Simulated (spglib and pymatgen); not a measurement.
Space group Cmcm (No. 63); a = 3.162 Å, b = 8.482 Å, c = 3.095 Å, α = 90.00°, β = 90.00°, γ = 90.00°

```
atom  site  symmetry       x       y       z
----  ----  --------  ------  ------  ------
B       4c       m2m  0.0000  0.4390  0.2500
W       4c       m2m  0.0000  0.1446  0.2500
```

Task: Do the factor-group analysis of the Γ-point phonons.

Result: Point group mmm, 4 atoms in the primitive cell, 12 modes. Γ = 2Ag + 2B1g + 2B3g + 2B1u + 2B2u + 2B3u. Acoustic: B1u + B2u + B3u. IR active: B1u + B2u + B3u. Raman active: 2Ag + 2B1g + 2B3g. Silent: none. (Labels as in phonopy's character tables, standard setting.)

Task: Which tensor components does the point group allow?

Result: 
```
Property                                                                                Value
------------------------  -------------------------------------------------------------------
Point group                                                                               mmm
Centre of inversion                                                                       yes
Chiral (Sohncke) group                                                                     no
Spontaneous polarisation                                                            forbidden
Dielectric tensor                                       3 independent; non-zero ε11, ε22, ε33
Piezoelectric tensor                                                                 all zero
Elastic tensor            9 independent; non-zero C11, C12, C13, C22, C23, C33, C44, C55, C66
```

(Cartesian frame: a along x, b in the xy plane; Voigt indices.)

Structure: Materials Project mp-1008487, relaxed with DFT. Worked out with spglib and pymatgen to 0.01 Å.
